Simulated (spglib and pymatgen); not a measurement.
**Ti$_{3}$(BiO$_{3}$)$_{4}$: a form to analyse**

```cif
data_Bi16O48Ti12
_chemical_formula_sum 'Ti12 Bi16 O48'
_space_group_name_H-M_alt 'Aea2'
_space_group_IT_number 41
_space_group_name_Hall 'A 2 -2ab'
_cell_length_a 33.50799
_cell_length_b 5.51565
_cell_length_c 5.42828
_cell_angle_alpha 90.000
_cell_angle_beta 90.000
_cell_angle_gamma 90.000
loop_
_space_group_symop_operation_xyz
  'x, y, z'
  '-x, -y, z'
  '-x+1/2, y+1/2, z'
  'x+1/2, -y+1/2, z'
  'x, y+1/2, z+1/2'
  '-x, -y+1/2, z+1/2'
  '-x+1/2, y, z+1/2'
  'x+1/2, -y, z+1/2'
loop_
_atom_site_label
_atom_site_type_symbol
_atom_site_symmetry_multiplicity
_atom_site_Wyckoff_symbol
_atom_site_fract_x
_atom_site_fract_y
_atom_site_fract_z
_atom_site_occupancy
Ti1 Ti 4 a 0.00000 0.00000 0.48960 1
Ti2 Ti 8 b 0.37100 0.01290 0.00200 1
Bi1 Bi 8 b 0.28820 0.48300 0.00310 1
Bi2 Bi 8 b 0.43360 0.07660 0.49380 1
O1 O 8 b 0.00040 0.25510 0.26270 1
O2 O 8 b 0.31750 0.01690 0.00790 1
O3 O 8 b 0.25000 0.24380 0.25520 1
O4 O 8 b 0.11710 0.23790 0.24340 1
O5 O 8 b 0.05950 0.47940 0.00710 1
O6 O 8 b 0.38310 0.23890 0.26200 1
```

Task: With the formal charges Ti +4, Bi +3, O -2, give the electrostatic site potentials and the Ewald energy per formula unit.

Result: Ewald energy -711.52 eV per Ti3(BiO3)4 (-68651 kJ/mol). Potentials: Ti (4a) -36.18 V, Ti (8b) -44.15 V, Bi (8b at 0.288, 0.483, 0.003) -39.92 V, Bi (8b at 0.434, 0.077, 0.494) -21.71 V, O (8b at 0.000, 0.255, 0.263) 33.57 V, O (8b at 0.318, 0.017, 0.008) 15.35 V, O (8b at 0.250, 0.244, 0.255) 6.98 V, O (8b at 0.117, 0.238, 0.243) 26.29 V, O (8b at 0.059, 0.479, 0.007) 30.20 V, O (8b at 0.383, 0.239, 0.262) 26.45 V (zero of potential: the cell average). This is the point-charge term alone, without repulsion, polarisation or covalency.

Structure: Materials Project mp-622198, relaxed with DFT. By spglib and pymatgen, symprec 0.01 Å.
